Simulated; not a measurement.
Molecule: chloro(trifluoro)silane, sum formula SiClF₃, net charge 0, singlet state. 
Coordinates optimised at B3LYP-D3(BJ)/def2-TZVP:
```
Si
F 1 1.5719
F 1 1.5719 2 108.49
F 1 1.5719 2 108.49 3 117.68
Cl 1 2.0098 2 110.43 3 -121.16
```

Quantity: atomisation energy (electronic, to ground-state atoms), in kcal/mol. Cores are frozen in the correlated levels unless marked. Open shells are spin-unrestricted. No spin-orbit coupling. No relativistic terms. The coupled-cluster limit lacks core correlation, which all-electron functionals hold. Basis-set limits of correlation are two-point, X^-3; Hartree-Fock from the larger set (for Q and 5 zeta extrapolated as (X+1)exp(-9√X)).

| level | program | atomisation energy (kcal/mol) |
|---|---|---|
| HF/cc-pV(Q+d)Z | unnamed code | 394.8 |
| HF/cc-pV(5+d)Z | unnamed code | 395.1 |
| PBE-D3(BJ)/def2-TZVPD | unnamed code + dftd3 | 525.6 |
| B3LYP-D4/def2-TZVPD | unnamed code + dftd4 | 511.4 |

Problem. What does CCSD(T)/CBS(cc-pV(Q+d)Z,cc-pV(5+d)Z) give?

Solution. 530.2 kcal/mol
